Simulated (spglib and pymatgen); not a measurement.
Space group I-4m2 (No. 119); a = b = 4.111 Å, c = 10.702 Å, α = β = γ = 90.00°

```
atom  site  symmetry       x       y       z
----  ----  --------  ------  ------  ------
La      2a      -4m2  0.0000  0.0000  0.0000
Mn      2d      -4m2  0.5000  0.0000  0.2500
Fe      2c      -4m2  0.0000  0.5000  0.2500
Ge      4e      2mm.  0.0000  0.0000  0.3699
```

Problem. How many optical modes are there at Γ, of which symmetry, and which show in IR and Raman spectra?

Solution. Point group -42m, 5 atoms in the primitive cell, 15 modes. Γ = A1 + 4B2 + 5E. Acoustic: B2 + E. IR active: 3B2 + 4E. Raman active: A1 + 3B2 + 4E. Silent: none. (Labels as in phonopy's character tables, standard setting.)

The structure is the DFT-relaxed one (GGA, GGA+U or r2SCAN) of Materials Project entry mp-1223046. By spglib and pymatgen, symprec 0.01 Å.
